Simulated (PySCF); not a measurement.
Gas-phase reaction: 4 SiHCl + 3 H2 ⇌ 2 Si2H5 + 2 Cl2

Energies from PySCF, thermal terms from the rigid-rotor harmonic-oscillator model, ideal gas at 1 bar. † marks an energy on the PBE0/def2-TZVP geometry and frequencies; other levels use their own. 6-31G* has spherical d functions here. Open shells (unrestricted): Si2H5 (multiplicity 2); the rest are closed-shell singlets. B3LYP is the form with VWN-RPA correlation. SiHCl, Si2H5: computed as isolated molecules; such fragments, hydroxides, amides, oligomers or adducts are transient or little studied in the gas. The harmonic model lacks anharmonicity and excited electronic states, which grow with temperature; levels with a mode under 35 cm⁻¹ are left out. Internal rotation in Si2H5 is treated as a harmonic vibration of one conformer, which makes the entropy rough.

ΔH° and ΔS° at 298 K: B3LYP/6-31G* 227 kJ, -367 J/K; B3LYP/def2-TZVP† 221 kJ, -367 J/K; HF/def2-TZVP† 169 kJ, -367 J/K.

Task: With the heat capacities included, give log10 K (1 bar) at 500, 600, 1200, 1600, 2000 K from B3LYP/6-31G*, B3LYP/def2-TZVP†, HF/def2-TZVP†.

Result: 
```
T (K)  B3LYP/6-31G*  B3LYP/def2-TZVP†  HF/def2-TZVP†
-----  ------------  ----------------  -------------
500           -43.0             -42.4          -36.9
600           -39.1             -38.6          -34.0
1200          -29.2             -28.9          -26.6
1600          -26.5             -26.3          -24.6
2000          -24.8             -24.6          -23.2
```
